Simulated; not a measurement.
Consider the adsorption energy of OH on slab B, per molecule. Reaction: cell B + OH (gas) → cell A. A negative value means that the right-hand side lies lower.

Cell A: a slab of Al2O3 (corundum, R-3c) cut along (0001), 122 atoms, hexagonal cell of 9.62 Å (80.1 Å²), symmetry P1 within 0.02 Å, 14.0 Å thick under 17 Å of vacuum, in-plane vectors held at the crystal's; planes from bottom to top: Al4O12 | Al8 | O12 | Al8 | O12 | Al4 × 2 | O12 | Al4 × 2 | O12 | Al8 | Al3O12 | Al | O | H, its two faces unlike (dipole correction applied); added, foreign or displaced atoms, above the top plane and within the planes: six times Al bound to 3 O at 1.70 Å; Al bound to 3 O at 1.71 Å; OH bound through O to 1 Al at 1.75 Å; partly filled levels (a metallic host or states in the gap) with PBE; against B it holds OH more, on a cell with four atoms a plane; spin state with PBE: parallel moments, net moment 1.0 μB a cell, k-point mesh 3×3×1.
```xyz
122
Lattice="9.6175 0.0000 0.0000 -4.8087 8.3290 0.0000 0.0000 0.0000 30.9822" Properties=species:S:1:pos:R:3 pbc="T T T"
Al     0.0001     0.0088    19.8860
Al     2.4051     1.3875     8.7493
Al     0.0070     2.7919    18.8916
Al     0.0007     2.7754     9.7286
Al     2.4054     1.3877    11.9119
Al     0.0015     2.7761    12.3634
Al     0.0008    -0.0008     9.9983
Al     0.0015    -0.0008    14.0518
Al    -0.0011     2.7797    16.2568
Al     0.0025     0.0020    16.7232
Al     2.4067     1.3874    14.5789
Al     2.4164     1.4118    18.6167
O      3.2907    -0.0646     8.8501
O      3.9206     1.4538    19.7831
O     -1.5889     2.8802     8.8506
O      1.6320     2.7528    19.7050
O      0.7049     1.3465     8.8505
O      1.7028     0.0648    19.7804
O      0.9321     1.3924    13.2232
O      1.4973     2.7707    11.0193
O      3.1365     0.1077    13.2226
O     -0.7434     4.0739    11.0190
O      3.1474     2.6606    13.2250
O     -0.7517     1.4817    11.0188
O     -1.5028     2.7809    17.6138
O      1.4756    -0.0060    15.4111
O      0.7479     1.4813    17.6109
O     -0.7312     1.2792    15.4076
O      0.7308     4.0586    17.5788
O      1.6665     2.8885    15.4066
Al    -2.4028     4.1623    19.8878
Al     0.0008     5.5518     8.7493
Al    -2.4010     6.9448    18.9061
Al    -2.4037     6.9400     9.7275
Al     0.0008     5.5514    11.9119
Al    -2.4039     6.9400    12.3615
Al    -2.4038     4.1636     9.9982
Al    -2.4041     4.1645    14.0519
Al    -2.4031     6.9397    16.2689
Al    -2.4090     4.1640    16.7227
Al     0.0009     5.5514    14.5788
Al     0.0152     5.5404    18.6274
O      0.8863     4.0998     8.8510
O      1.5652     5.5514    19.7163
O     -3.9935     7.0447     8.8502
O     -0.7962     6.8342    19.7808
O     -1.6995     5.5107     8.8502
O     -0.7020     4.2112    19.7759
O     -1.4734     5.5584    13.2226
O     -0.9069     6.9349    11.0181
O      0.7324     4.2730    13.2250
O     -3.1476     8.2387    11.0182
O      0.7421     6.8249    13.2238
O     -3.1566     5.6463    11.0184
O     -3.9009     6.9479    17.6236
O     -0.9379     4.1590    15.4029
O     -1.6598     5.6421    17.6168
O     -3.1377     5.4439    15.4116
O     -1.6483     8.2333    17.6162
O     -0.7401     7.0531    15.4105
Al     4.8162     0.0070    19.8863
Al     7.2139     1.3873     8.7493
Al     4.7886     2.7914    18.9074
Al     4.8095     2.7755     9.7286
Al     7.2138     1.3872    11.9112
Al     4.8087     2.7758    12.3635
Al     4.8095    -0.0009     9.9981
Al     4.8091    -0.0011    14.0515
Al     4.8070     2.7712    16.2672
Al     4.8135    -0.0021    16.7213
Al     7.2132     1.3880    14.5788
Al     7.2124     1.3914    18.6290
O      8.0994    -0.0647     8.8507
O      8.7435     1.4683    19.7832
O      3.2198     2.8803     8.8511
O      6.3886     2.6733    19.7858
O      5.5136     1.3464     8.8506
O      6.5183     0.0290    19.7862
O      5.7412     1.3927    13.2231
O      6.3061     2.7708    11.0188
O      7.9457     0.1085    13.2237
O      4.0654     4.0740    11.0194
O      7.9548     2.6602    13.2234
O      4.0571     1.4818    11.0189
O      3.3333     2.7628    17.5797
O      6.2851    -0.0074    15.4083
O      5.5565     1.4715    17.6192
O      4.0820     1.2715    15.4034
O      5.5607     4.0734    17.6193
O      6.4697     2.8901    15.4097
Al     2.4228     4.1700    20.4448
Al     4.8094     5.5517     8.7495
Al     2.4159     6.9295    18.8975
Al     2.4050     6.9400     9.7287
Al     4.8090     5.5518    11.9124
Al     2.4054     6.9388    12.3635
Al     2.4051     4.1637     9.9990
Al     2.4049     4.1631    14.0646
Al     2.4079     6.9399    16.2620
Al     2.4085     4.1601    16.7525
Al     4.8086     5.5515    14.5801
Al     4.7904     5.5411    18.6502
O      5.6949     4.0997     8.8505
O      6.3271     5.6175    19.7922
O      0.8155     7.0446     8.8504
O      3.9986     6.8412    19.7888
O      3.1092     5.5109     8.8511
O      4.0516     4.2088    19.7497
O      3.3357     5.5574    13.2261
O      3.9016     6.9350    11.0194
O      5.5413     4.2734    13.2241
O      1.6609     8.2383    11.0188
O      5.5515     6.8249    13.2234
O      1.6527     5.6463    11.0193
O      0.9107     6.9418    17.6130
O      3.8790     4.1618    15.4118
O      3.1535     5.6634    17.5888
O      1.6704     5.4400    15.4110
O      3.1616     8.2402    17.6174
O      4.0711     7.0592    15.4070
O      2.2880     4.1485    22.1876
H      3.0822     4.1566    22.7378
```

Cell B: a slab of Al2O3 (corundum, R-3c) cut along (0001), 120 atoms, hexagonal cell of 9.62 Å (80.1 Å²), symmetry P-3 within 0.02 Å, 11.1 Å thick under 17 Å of vacuum, in-plane vectors held at the crystal's; planes from bottom to top: Al4O12 | Al8 | O12 | Al4 × 2 | O12 | Al4 × 2 | O12 | Al4 × 2 | O12 | Al8 | Al4O12; added, foreign or displaced atoms, within the planes: eight times Al bound to 3 O at 1.70 Å; spin state with PBE: run without spin, k-point mesh 3×3×1.
```yaml
crystal:
  lattice:
    - [9.61749, 0.00000, 0.00000]
    - [-4.80874, 8.32899, 0.00000]
    - [0.00000, 0.00000, 28.63088]
  atoms:
    - { symbol: Al, position: [0.00000, 0.00000, 0.69447] }
    - { symbol: Al, position: [0.33333, 0.16667, 0.30553] }
    - { symbol: Al, position: [0.16667, 0.33333, 0.66024] }
    - { symbol: Al, position: [0.16667, 0.33333, 0.33976] }
    - { symbol: Al, position: [0.33333, 0.16667, 0.41595] }
    - { symbol: Al, position: [0.16667, 0.33333, 0.43182] }
    - { symbol: Al, position: [0.00000, 0.00000, 0.34922] }
    - { symbol: Al, position: [0.00000, 0.00000, 0.49087] }
    - { symbol: Al, position: [0.16667, 0.33333, 0.56818] }
    - { symbol: Al, position: [0.00000, 0.00000, 0.58405] }
    - { symbol: Al, position: [0.33333, 0.16667, 0.50913] }
    - { symbol: Al, position: [0.33333, 0.16667, 0.65078] }
    - { symbol: O, position: [0.33826, 0.99234, 0.30912] }
    - { symbol: O, position: [0.49507, 0.17433, 0.69088] }
    - { symbol: O, position: [0.00766, 0.34592, 0.30912] }
    - { symbol: O, position: [0.32567, 0.32075, 0.69088] }
    - { symbol: O, position: [0.15408, 0.16174, 0.30912] }
    - { symbol: O, position: [0.17925, 0.00493, 0.69088] }
    - { symbol: O, position: [0.18050, 0.16732, 0.46184] }
    - { symbol: O, position: [0.32201, 0.33277, 0.38483] }
    - { symbol: O, position: [0.33268, 0.01318, 0.46184] }
    - { symbol: O, position: [0.16723, 0.48923, 0.38483] }
    - { symbol: O, position: [0.48682, 0.31950, 0.46184] }
    - { symbol: O, position: [0.01077, 0.17799, 0.38483] }
    - { symbol: O, position: [0.01132, 0.33389, 0.61517] }
    - { symbol: O, position: [0.15283, 0.99935, 0.53816] }
    - { symbol: O, position: [0.16611, 0.17743, 0.61517] }
    - { symbol: O, position: [0.00065, 0.15349, 0.53816] }
    - { symbol: O, position: [0.32257, 0.48868, 0.61517] }
    - { symbol: O, position: [0.34651, 0.34717, 0.53816] }
    - { symbol: Al, position: [0.00000, 0.50000, 0.69447] }
    - { symbol: Al, position: [0.33333, 0.66667, 0.30553] }
    - { symbol: Al, position: [0.16667, 0.83333, 0.66024] }
    - { symbol: Al, position: [0.16667, 0.83333, 0.33976] }
    - { symbol: Al, position: [0.33333, 0.66667, 0.41595] }
    - { symbol: Al, position: [0.16667, 0.83333, 0.43182] }
    - { symbol: Al, position: [0.00000, 0.50000, 0.34922] }
    - { symbol: Al, position: [0.00000, 0.50000, 0.49087] }
    - { symbol: Al, position: [0.16667, 0.83333, 0.56818] }
    - { symbol: Al, position: [0.00000, 0.50000, 0.58405] }
    - { symbol: Al, position: [0.33333, 0.66667, 0.50913] }
    - { symbol: Al, position: [0.33333, 0.66667, 0.65078] }
    - { symbol: O, position: [0.33826, 0.49234, 0.30912] }
    - { symbol: O, position: [0.49507, 0.67433, 0.69088] }
    - { symbol: O, position: [0.00766, 0.84592, 0.30912] }
    - { symbol: O, position: [0.32567, 0.82075, 0.69088] }
    - { symbol: O, position: [0.15408, 0.66174, 0.30912] }
    - { symbol: O, position: [0.17925, 0.50493, 0.69088] }
    - { symbol: O, position: [0.18050, 0.66732, 0.46184] }
    - { symbol: O, position: [0.32201, 0.83277, 0.38483] }
    - { symbol: O, position: [0.33268, 0.51318, 0.46184] }
    - { symbol: O, position: [0.16723, 0.98923, 0.38483] }
    - { symbol: O, position: [0.48682, 0.81950, 0.46184] }
    - { symbol: O, position: [0.01077, 0.67799, 0.38483] }
    - { symbol: O, position: [0.01132, 0.83389, 0.61517] }
    - { symbol: O, position: [0.15283, 0.49935, 0.53816] }
    - { symbol: O, position: [0.16611, 0.67743, 0.61517] }
    - { symbol: O, position: [0.00065, 0.65349, 0.53816] }
    - { symbol: O, position: [0.32257, 0.98868, 0.61517] }
    - { symbol: O, position: [0.34651, 0.84717, 0.53816] }
    - { symbol: Al, position: [0.50000, 0.00000, 0.69447] }
    - { symbol: Al, position: [0.83333, 0.16667, 0.30553] }
    - { symbol: Al, position: [0.66667, 0.33333, 0.66024] }
    - { symbol: Al, position: [0.66667, 0.33333, 0.33976] }
    - { symbol: Al, position: [0.83333, 0.16667, 0.41595] }
    - { symbol: Al, position: [0.66667, 0.33333, 0.43182] }
    - { symbol: Al, position: [0.50000, 0.00000, 0.34922] }
    - { symbol: Al, position: [0.50000, 0.00000, 0.49087] }
    - { symbol: Al, position: [0.66667, 0.33333, 0.56818] }
    - { symbol: Al, position: [0.50000, 0.00000, 0.58405] }
    - { symbol: Al, position: [0.83333, 0.16667, 0.50913] }
    - { symbol: Al, position: [0.83333, 0.16667, 0.65078] }
    - { symbol: O, position: [0.83826, 0.99234, 0.30912] }
    - { symbol: O, position: [0.99507, 0.17433, 0.69088] }
    - { symbol: O, position: [0.50766, 0.34592, 0.30912] }
    - { symbol: O, position: [0.82567, 0.32075, 0.69088] }
    - { symbol: O, position: [0.65408, 0.16174, 0.30912] }
    - { symbol: O, position: [0.67925, 0.00493, 0.69088] }
    - { symbol: O, position: [0.68050, 0.16732, 0.46184] }
    - { symbol: O, position: [0.82201, 0.33277, 0.38483] }
    - { symbol: O, position: [0.83268, 0.01318, 0.46184] }
    - { symbol: O, position: [0.66723, 0.48923, 0.38483] }
    - { symbol: O, position: [0.98682, 0.31950, 0.46184] }
    - { symbol: O, position: [0.51077, 0.17799, 0.38483] }
    - { symbol: O, position: [0.51132, 0.33389, 0.61517] }
    - { symbol: O, position: [0.65283, 0.99935, 0.53816] }
    - { symbol: O, position: [0.66611, 0.17743, 0.61517] }
    - { symbol: O, position: [0.50065, 0.15349, 0.53816] }
    - { symbol: O, position: [0.82257, 0.48868, 0.61517] }
    - { symbol: O, position: [0.84651, 0.34717, 0.53816] }
    - { symbol: Al, position: [0.50000, 0.50000, 0.69447] }
    - { symbol: Al, position: [0.83333, 0.66667, 0.30553] }
    - { symbol: Al, position: [0.66667, 0.83333, 0.66024] }
    - { symbol: Al, position: [0.66667, 0.83333, 0.33976] }
    - { symbol: Al, position: [0.83333, 0.66667, 0.41595] }
    - { symbol: Al, position: [0.66667, 0.83333, 0.43182] }
    - { symbol: Al, position: [0.50000, 0.50000, 0.34922] }
    - { symbol: Al, position: [0.50000, 0.50000, 0.49087] }
    - { symbol: Al, position: [0.66667, 0.83333, 0.56818] }
    - { symbol: Al, position: [0.50000, 0.50000, 0.58405] }
    - { symbol: Al, position: [0.83333, 0.66667, 0.50913] }
    - { symbol: Al, position: [0.83333, 0.66667, 0.65078] }
    - { symbol: O, position: [0.83826, 0.49234, 0.30912] }
    - { symbol: O, position: [0.99507, 0.67433, 0.69088] }
    - { symbol: O, position: [0.50766, 0.84592, 0.30912] }
    - { symbol: O, position: [0.82567, 0.82075, 0.69088] }
    - { symbol: O, position: [0.65408, 0.66174, 0.30912] }
    - { symbol: O, position: [0.67925, 0.50493, 0.69088] }
    - { symbol: O, position: [0.68050, 0.66732, 0.46184] }
    - { symbol: O, position: [0.82201, 0.83277, 0.38483] }
    - { symbol: O, position: [0.83268, 0.51318, 0.46184] }
    - { symbol: O, position: [0.66723, 0.98923, 0.38483] }
    - { symbol: O, position: [0.98682, 0.81950, 0.46184] }
    - { symbol: O, position: [0.51077, 0.67799, 0.38483] }
    - { symbol: O, position: [0.51132, 0.83389, 0.61517] }
    - { symbol: O, position: [0.65283, 0.49935, 0.53816] }
    - { symbol: O, position: [0.66611, 0.67743, 0.61517] }
    - { symbol: O, position: [0.50065, 0.65349, 0.53816] }
    - { symbol: O, position: [0.82257, 0.98868, 0.61517] }
    - { symbol: O, position: [0.84651, 0.84717, 0.53816] }
```

Reference: an isolated OH molecule (doublet) in a box of 11 × 11 × 13 Å.

All numbers come from an electronic-structure code, plane waves with PAW, the program's default PAW set, cutoff 420 eV, 500 eV for r2SCAN. The structures are at rest with PBE, within the held lattices; other levels are single points on them. Neutral cells; Fermi-Dirac smearing of at most 0.05 eV in the solids, energies taken to zero width. The lattices are those relaxed with PBE, so at other levels the solids can be strained, which adds to the spread. Larger cells are relaxed from a start prepared with the learned potential CHGNet, on a coarser mesh till forces fall under 0.03 eV/Å, which some starts already meet. A dispersion term (D3(BJ), or D4 for r2SCAN) was computed beside these levels and is taken off wherever the name lacks it. The PAW files were made for PBE and serve at the other functionals too. Space groups of crystals are read within 0.01 Å. Nuclei at rest; no vibrational terms. Cells are local rest points, mostly with their start's symmetry. No search over spin orders was made beyond those shown. Values are for these cell sizes. Cell B has symmetry P-3 within 0.02 Å and got no random move, so less symmetric positions, which may lie lower, weren't tried.

Give the value at the level PBE.

-2.20 eV, for cell B + OH (gas) → cell A.

How does the value move with the functional?


| Level | value (eV) | less PBE |
|---|---|---|
| r2SCAN | -1.92 | 0.28 |

The levels shown span 0.28 eV, from PBE (-2.20) to r2SCAN (-1.92).
